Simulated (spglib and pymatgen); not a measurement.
YGaNi: one structure

Space group Pnma (No. 62); a = 6.9024 Å, b = 4.3027 Å, c = 7.1931 Å, α = 90.00°, β = 90.00°, γ = 90.00°

```json
[
 {"atom": "Y", "site": "4c", "symmetry": ".m.", "x": "0.4831", "y": "0.2500", "z": "0.1986"},
 {"atom": "Ga", "site": "4c", "symmetry": ".m.", "x": "0.1819", "y": "0.7500", "z": "0.0822"},
 {"atom": "Ni", "site": "4c", "symmetry": ".m.", "x": "0.2014", "y": "0.2500", "z": "0.9103"}
]
```

Task: List the spots of the zero-order Laue zone for the beam along [001].

Result: one of each Friedel pair, out to 0.99 1/Å (kinematic intensities, thin crystal, no double diffraction; above 0.5 % of the strongest):

| hkl | g (1/Å) | d (Å) | I (%) |
|---|---|---|---|
| 210 | 0.371 | 2.692 | 3.2 |
| 2 -1 0 | 0.371 | 2.692 | 3.2 |
| 020 | 0.465 | 2.151 | 100 |
| 400 | 0.580 | 1.726 | 12 |
| 410 | 0.624 | 1.602 | 1.1 |
| 4 -1 0 | 0.624 | 1.602 | 1.1 |
| 420 | 0.743 | 1.346 | 6.9 |
| 4 -2 0 | 0.743 | 1.346 | 6.9 |
| 230 | 0.755 | 1.324 | 0.8 |
| 2 -3 0 | 0.755 | 1.324 | 0.8 |
| 600 | 0.869 | 1.150 | 12 |
| 040 | 0.930 | 1.076 | 24 |
| 620 | 0.986 | 1.014 | 8.5 |
| 6 -2 0 | 0.986 | 1.014 | 8.5 |

Structure: Materials Project mp-1102603, relaxed with DFT. Analysis: spglib and pymatgen, 0.01 Å.
